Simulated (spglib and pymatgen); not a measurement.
## SmZn structure problem

SmZn: cubic, a = 3.6238 Å, b = 3.6238 Å, c = 3.6238 Å, α = 90.00°, β = 90.00°, γ = 90.00°.

### Question
Compute d for (132) and (-2 3 3) and their interplanar angle.

### Answer
d(132) = 0.969 Å, d(-2 3 3) = 0.773 Å, angle between normals 42.2°; both lie in the zone [3 -7 9].

### Question
Compute d for (3 2 -1) and (110) and their interplanar angle.

### Answer
d(3 2 -1) = 0.969 Å, d(110) = 2.562 Å, angle between normals 19.1°; both lie in the zone [1 -1 1].

### Question
Give the spacings of the planes (-1 3 0) and (3 2 -2) and the angle between them.

### Answer
d(-1 3 0) = 1.146 Å, d(3 2 -2) = 0.879 Å, angle between normals 76.7°; both lie in the zone [-6 -2 -11].

The structure is the DFT-relaxed one (GGA, GGA+U or r2SCAN) of Materials Project entry mp-2165. By spglib and pymatgen, symprec 0.01 Å.
